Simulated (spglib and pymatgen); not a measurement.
# Li$_{3}$BN$_{2}$: one structure

```yaml
crystal:
  lattice:
    - [-3.31616, 3.31616, 5.18471]
    - [3.31616, -3.31616, 5.18471]
    - [3.31616, 3.31616, -5.18471]
  atoms:
    - { symbol: Li, position: [0.62617, 0.62617, 0.00000] }
    - { symbol: Li, position: [0.37617, 0.87617, 0.50000] }
    - { symbol: Li, position: [0.12383, 0.62383, 0.50000] }
    - { symbol: Li, position: [0.37383, 0.37383, 0.00000] }
    - { symbol: Li, position: [0.77581, 0.77581, 0.55162] }
    - { symbol: Li, position: [0.52581, 0.47419, 0.50000] }
    - { symbol: Li, position: [0.22419, 0.22419, 0.44838] }
    - { symbol: Li, position: [0.97419, 0.02581, 0.50000] }
    - { symbol: Li, position: [0.97419, 0.47419, 0.94838] }
    - { symbol: Li, position: [0.22419, 0.77581, 0.00000] }
    - { symbol: Li, position: [0.52581, 0.02581, 0.05162] }
    - { symbol: Li, position: [0.77581, 0.22419, 0.00000] }
    - { symbol: B, position: [0.85298, 0.85298, 0.00000] }
    - { symbol: B, position: [0.60298, 0.10298, 0.50000] }
    - { symbol: B, position: [0.89702, 0.39702, 0.50000] }
    - { symbol: B, position: [0.14702, 0.14702, 0.00000] }
    - { symbol: N, position: [0.05141, 0.84837, 0.20304] }
    - { symbol: N, position: [0.59837, 0.89533, 0.29696] }
    - { symbol: N, position: [0.64533, 0.84837, 0.79696] }
    - { symbol: N, position: [0.59837, 0.30141, 0.70304] }
    - { symbol: N, position: [0.69859, 0.40163, 0.29696] }
    - { symbol: N, position: [0.15163, 0.94859, 0.79696] }
    - { symbol: N, position: [0.10467, 0.40163, 0.70304] }
    - { symbol: N, position: [0.15163, 0.35467, 0.20304] }
```

Write the same structure as an XYZ file.


```xyz
24
Lattice="-3.3162 3.3162 5.1847 3.3162 -3.3162 5.1847 3.3162 3.3162 -5.1847" Properties=species:S:1:pos:R:3 pbc="T T T"
Li     0.0000     0.0000     6.4930
Li     3.3162     0.0000     3.9007
Li     3.3162     0.0000     1.2840
Li     0.0000     0.0000     3.8764
Li     1.8293     1.8293     5.1847
Li     1.4869     1.8293     2.5924
Li     1.4869     1.4869     0.0000
Li    -1.4869     4.8031     2.5924
Li     1.4869     4.8031     2.5924
Li     5.1454     1.4869     0.0000
Li    -1.4869     1.8293     2.5924
Li     1.4869     5.1454     0.0000
B      0.0000     0.0000     8.8449
B      0.0000     3.3162     1.0678
B      0.0000     3.3162     4.1169
B      0.0000     0.0000     1.5245
N      3.3162    -1.9695     3.6124
N      1.9695     0.0000     6.2047
N      3.3162     1.9695     3.6124
N      1.3466     3.3162     1.0200
N      0.0000     1.9695     4.1647
N      5.2857     0.0000     1.5723
N      3.3162     1.3466    -1.0200
N      1.3466     0.0000     1.5723
```

Structure: Materials Project mp-5914, relaxed with DFT. (spglib and pymatgen; tolerance 0.01 Å.)
